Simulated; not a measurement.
Worked example: relaxation of cell and atoms of MgSe (Fm-3m, 2 atoms in the cell).

Method: PBE (plane waves, PAW).

```
CELL_PARAMETERS angstrom
      0.00000     2.73000     2.73000
      2.73000     0.00000     2.73000
      2.73000     2.73000     0.00000
ATOMIC_POSITIONS crystal
  Mg 0.00000 0.00000 0.00000
  Se 0.50000 0.50000 0.50000
```

Reference input (self-consistent single point, DFT, PBE, plane waves, default PAW files): basis.ecutwfc = 420 eV; kpoints.mp_grid.grid = 8 8 8; hamiltonian.xc = pbe; hamiltonian.pseudopotentials = {kind: paw} (the program's default PAW files); scf.occupations.method = fermi_dirac; scf.occupations.width = 0.01 eV. This run's input differs from it in these lines:

```diff
@@ -17,2 +17,4 @@
   occupations: { method: fermi_dirac, width: 0.01 }
+relax:
+  cell: {}
 output:
```

Log, with long lists cut:

```
   [... SCF lines of the steps left out ...]
relax step   1: F+E_penalty+E_count = -7395.35770789 eV  Δ(F+E_penalty+E_count) = +0.000e0 eV  max|allowed force component| = 4.076e-30 eV/Å  Δτ_max = 0.0000 Å  P = +1.693 GPa  Ω = 40.693 Å³  (6 SCF iters, dr2 threshold 1.00e-7 eV, accepted)
relax step   2: F+E_penalty+E_count = -7395.36300767 eV  Δ(F+E_penalty+E_count) = -5.300e-3 eV  max|allowed force component| = 3.821e-31 eV/Å  Δτ_max = 0.0000 Å  P = -0.355 GPa  Ω = 42.032 Å³  energy of the carried Pulay correction = -5.771e-5 eV  [...]
relax step   3: F+E_penalty+E_count = -7395.36329367 eV  Δ(F+E_penalty+E_count) = -2.860e-4 eV  max|allowed force component| = 1.235e-31 eV/Å  Δτ_max = 0.0000 Å  P = -0.015 GPa  Ω = 41.794 Å³  energy of the carried Pulay correction = -4.757e-5 eV  [...]
relax step   4: F+E_penalty+E_count = -7395.36333935 eV  Δ(F+E_penalty+E_count) = -4.568e-5 eV  max|allowed force component| = 2.136e-31 eV/Å  Δτ_max = 0.0000 Å  P = -0.016 GPa  Ω = 41.794 Å³  stress off target by 1.56e-2 GPa  SCF on the basis [...]
basis re-selected at this cell: Δ(F+E_penalty+E_count) = -4.568e-5 eV, ΔP = -0.001 GPa vs the last step
the relaxation is at rest under the 48 symmetry operations that the run kept from its start: a minimum is not shown …
Stability not checked: this state was not tested for a lower state beside it, because too few of the mixer's solves of this state at the end of the SCF gave a …
Free energy (F): -7395.363339 eV
Internal energy: -7395.363339 eV  (E = F + TS)
   [... lines left out ...]
Fermi energy:    8.247511 eV
   [... lines left out ...]
to start a new deck from the relaxed geometry:
  cell:  # Å, volume = 41.7936 Å³
    - [3.3119918213821335e-34, 2.7543975962692975, 2.7543975962692975]
    - [2.7543975962692975, 2.5476860164477963e-35, 2.7543975962692975]
    - [2.7543975962692975, 2.7543975962692975, 1.528611609868677e-34]
  atoms:
    - { symbol: Mg, position: [-8.700782410540638e-34, 1.5520314570153562e-33, 2.35156281365964e-34] }
    - { symbol: Se, position: [0.5, 0.5, 0.5] }
```

The run converged. 

Summary of the result:
* **Free energy E − TS (on the zero of these files)**: -7395.3633 eV
* **Top of the valence band (on the code's own zero)**: 7.36 eV
* **Gap on the k-point mesh**: 1.77 eV
* **Pressure**: -0.02 GPa
* **Final cell**: a = b = c = 3.895 Å, α = β = γ = 60.00°
* **Final volume per atom**: 20.90 Å³
* **Relaxation steps**: 4

The starting cell has typed, rounded lattice constants, without a prior relaxation at this level. The relaxation keeps the symmetry of its start, so its end need not be a minimum. The program's pressure includes its estimate of the finite-basis (Pulay) stress.

Keys are those of the program.
